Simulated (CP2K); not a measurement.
Consider trifluoromethylpyrazine at its PBE geometry (Å).

```xyz
13

F     2.5869   -0.8973   -0.4051
C     1.9931    0.3344   -0.2988
F     2.5832    0.9185    0.7848
F     2.3096    1.0856   -1.3844
C     0.4997    0.1332   -0.0959
C     0.0734   -0.8073    0.8541
N    -1.2252   -1.0634    1.0549
C    -2.0867   -0.3560    0.3029
C    -1.6549    0.5863   -0.6356
N    -0.3519    0.8350   -0.8476
H     0.7907   -1.3697    1.4547
H    -3.1502   -0.5521    0.4539
H    -2.3677    1.1528   -1.2378
```

Method: CP2K XAS_TDP, all-electron GAPW, PBEh(45%), aug-cc-pVDZ, TDA, no relativity.

**Question.** Where do the F K-edge lines lie, and how strong are they?

Leading lines: F1 683.04 eV. The leading line of an atom is its first one with 35 % of the strongest within 2.5 eV of its lowest line over the strength cut. 

The first six lines of each atom with a strength over 0.0015:

```csv
atom,energy (eV),states,"strength, one atom"
F1 (bonded to C),683.04,1,0.0146
,683.92,1,0.0039
,685.06,1,0.0152
,685.54,1,0.0110
,686.24,1,0.0040
,686.33,1,0.0030
```

Lines are vertical, at one geometry, with no vibrational structure. Without a correction of the core level, line positions, and the gaps between valence and Rydberg lines, follow the share of exact exchange. Atoms with the same bonds but other surroundings in this conformer are left out. These values hold no scalar relativity, about 0.7 eV for F 1s. Rydberg lines, and the discretised continuum above threshold, depend on the basis and the box.

Measured cost: 2.1 min on 2 threads of Arm Neoverse V2, shared host (CP2K, core-level spectrum, PBEh(45%), all-electron, C5H3F3N2, 13 atoms, basis aug-cc-pVDZ).

[Banner, clock and machine lines of the logs are left out without a mark of their own.]

[Logs are printed without paths, hosts, clocks, repeated set-up lines and the standing remarks that a program may print on its own settings, such as how far it seeks lower states.]

[Hosts, paths, dates, database ids (printed as entryN), source tags and the programs' standing remarks are cut or masked in the printed files.]
